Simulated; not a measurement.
Process, species as SMILES: CCCS -> [CH2]C + [CH2]S (the C-C bond at the site shown breaks; other sites are not compared here)
Geometries: B3LYP-D3(BJ)/def2-TZVP minima from the program, one conformer each, not searched for the lowest.

Wanted: bond dissociation energy (electronic energy difference), in kcal/mol. Correlated levels leave the core frozen unless marked. Open shells are spin-unrestricted. Spin-orbit coupling is left out. No relativistic terms. CBS(X,Y): correlation extrapolated as X^-3; Hartree-Fock from the larger set. The bracket is a focal-point correction in the basis named.

```json
[
 {"level": "PBE/def2-TZVPD", "program": "unnamed code", "bond dissociation energy (kcal/mol)": "83.2"},
 {"level": "PBE0/STO-3G", "program": "unnamed code", "bond dissociation energy (kcal/mol)": "111.1"},
 {"level": "PBE0/6-31G*", "program": "unnamed code", "bond dissociation energy (kcal/mol)": "89.3"},
 {"level": "PBE0-D4/def2-TZVP", "program": "unnamed code + dftd4", "bond dissociation energy (kcal/mol)": "85.5"},
 {"level": "PBE0/def2-TZVPD", "program": "unnamed code", "bond dissociation energy (kcal/mol)": "83.6"},
 {"level": "BHLYP-D3(BJ)/def2-TZVPD", "program": "unnamed code + dftd3", "bond dissociation energy (kcal/mol)": "___"},
 {"level": "r2SCANh-D4/def2-TZVPD", "program": "unnamed code + dftd4", "bond dissociation energy (kcal/mol)": "___"},
 {"level": "HSE06-D4/def2-TZVPD", "program": "unnamed code + dftd4", "bond dissociation energy (kcal/mol)": "85.5"},
 {"level": "SCS-MP2/STO-3G", "program": "unnamed code", "bond dissociation energy (kcal/mol)": "106.5"},
 {"level": "CCSD/6-31G", "program": "unnamed code", "bond dissociation energy (kcal/mol)": "___"},
 {"level": "CCSD/6-31G*", "program": "unnamed code", "bond dissociation energy (kcal/mol)": "87.9"},
 {"level": "RI-MP2/CBS(aug-cc-pV(T+d)Z,aug-cc-pV(Q+d)Z)+[CCSD(T)-MP2]/aug-cc-pV(T+d)Z", "program": "unnamed code", "bond dissociation energy (kcal/mol)": "___"}
]
```

Q: Complete the blanks.

A: 
- BHLYP-D3(BJ)/def2-TZVPD, bond dissociation energy (kcal/mol): 82.0
- r2SCANh-D4/def2-TZVPD, bond dissociation energy (kcal/mol): 79.6
- CCSD/6-31G, bond dissociation energy (kcal/mol): 85.4
- RI-MP2/CBS(aug-cc-pV(T+d)Z,aug-cc-pV(Q+d)Z)+[CCSD(T)-MP2]/aug-cc-pV(T+d)Z, bond dissociation energy (kcal/mol): 89.5
